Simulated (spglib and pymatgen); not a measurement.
This cell was written in a non-standard basis with a shifted origin.

```xyz
16
Lattice="4.4113 7.6407 6.4818 -8.8227 0.0000 -6.4818 0.0000 0.0000 6.4818" Properties=species:S:1:pos:R:3 pbc="T T T"
Ge    -1.5494     3.5447     4.7282
Ge    -6.6336     0.6093    -1.7537
Ge     0.4943     3.5447     7.9691
Ge    -3.2441     6.4801     1.4873
Ge     2.1891     6.4801     4.7282
Ge    -3.2441     0.6093     1.4873
Yb    -6.1566     1.4354     1.4873
Yb     2.6660     5.6539     7.9691
Yb    -0.5275     6.0916     3.1077
Yb    -2.5033     3.5447     1.4873
Yb     1.4482     3.5447     4.7282
Yb    -0.5275     6.0916     6.3486
Yb    -0.5276     0.9978     3.1076
Yb    -3.7211     5.6539     4.7282
Yb    -3.7211     1.4354    -1.7537
Yb    -0.5276     0.9978     6.3486
```

Task: What is the symmetry of this crystal? Give space group, standard cell and sites.

Result: Hexagonal, point group 6/mmm, Pearson symbol hP16; the primitive cell holds 16 atoms. Sites, in one of the equivalent choices of origin:

Space group P6₃/mcm (No. 193); a = 8.823 Å, b = 8.823 Å, c = 6.482 Å, α = 90.00°, β = 90.00°, γ = 120.00°

```tsv
atom	site	symmetry	x	y	z
Yb	4d	3.2	0.3333	0.6667	0.0000
Yb	6g	m2m	0.2761	0.2761	0.7500
Ge	6g	m2m	0.3842	0.3842	0.2500
```

The structure is the DFT-relaxed one (GGA, GGA+U or r2SCAN) of Materials Project entry mp-11595. (spglib and pymatgen; tolerance 0.01 Å.)
